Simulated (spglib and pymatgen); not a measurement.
## CsTeF$_{5}$: one structure

Space group Pnma (No. 62); a = 10.0952 Å, b = 6.6250 Å, c = 8.2127 Å, α = 90.00°, β = 90.00°, γ = 90.00°

| atom | site | symmetry | x | y | z |
|---|---|---|---|---|---|
| Cs | 4c | .m. | 0.1703 | 0.2500 | 0.6341 |
| Te | 4c | .m. | 0.0674 | 0.2500 | 0.1383 |
| F | 8d | 1 | 0.1352 | 0.0469 | 0.9792 |
| F | 8d | 1 | 0.0694 | 0.0365 | 0.3079 |
| F | 4c | .m. | 0.2497 | 0.2500 | 0.1942 |

**Question.** List the spots of the zero-order Laue zone for the beam along [1 -1 0].

**Answer.** one of each Friedel pair, out to 0.51 1/Å (kinematic intensities, thin crystal, no double diffraction; above 0.5 % of the strongest):

| hkl | g (1/Å) | d (Å) | I (%) |
|---|---|---|---|
| 111 | 0.218 | 4.592 | 5.2 |
| 1 1 -1 | 0.218 | 4.592 | 5.2 |
| 002 | 0.244 | 4.106 | 8.8 |
| 112 | 0.303 | 3.299 | 100 |
| 1 1 -2 | 0.303 | 3.299 | 100 |
| 220 | 0.361 | 2.769 | 4.9 |
| 221 | 0.381 | 2.624 | 4.6 |
| 2 2 -1 | 0.381 | 2.624 | 4.6 |
| 113 | 0.407 | 2.454 | 4.6 |
| 1 1 -3 | 0.407 | 2.454 | 4.6 |
| 222 | 0.436 | 2.296 | 4.5 |
| 2 2 -2 | 0.436 | 2.296 | 4.5 |
| 004 | 0.487 | 2.053 | 59 |
| 223 | 0.514 | 1.947 | 0.6 |
| 2 2 -3 | 0.514 | 1.947 | 0.6 |

Structure: Materials Project mp-541628, relaxed with DFT. (spglib and pymatgen; tolerance 0.01 Å.)
